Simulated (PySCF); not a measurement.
Gas-phase reaction: SnBr₄ + 2 H = SnBr₂ + 2 HBr

Energies from PySCF, thermal terms from the rigid-rotor harmonic-oscillator model, ideal gas at 1 bar. † marks an energy on the PBE0/def2-TZVP geometry and frequencies; other levels use their own. MP2 freezes the core. Open shells (unrestricted): H (multiplicity 2); the rest are closed-shell singlets. Sn: scalar-relativistic def2 core potential, no spin-orbit coupling. Br: all electrons, no relativistic terms. MP2 isn't extrapolated to the basis-set limit.

```tsv
level	ΔH°(298 K), kJ
BLYP/def2-TZVP†	?
MP2/def2-SVP†	-245
MP2/def2-TZVPP†	?
PBE0/def2-QZVP†	-295
PBE0/def2-SVP†	?
PBE0/def2-TZVP	-293
LDA/def2-TZVP†	-323
ωB97M-V/def2-TZVP†	?
ωB97X-V/def2-TZVP†	-286
```

Complete the blanks.


- BLYP/def2-TZVP†, ΔH°(298 K), kJ: -364
- MP2/def2-TZVPP†, ΔH°(298 K), kJ: -272
- PBE0/def2-SVP†, ΔH°(298 K), kJ: -300
- ωB97M-V/def2-TZVP†, ΔH°(298 K), kJ: -297
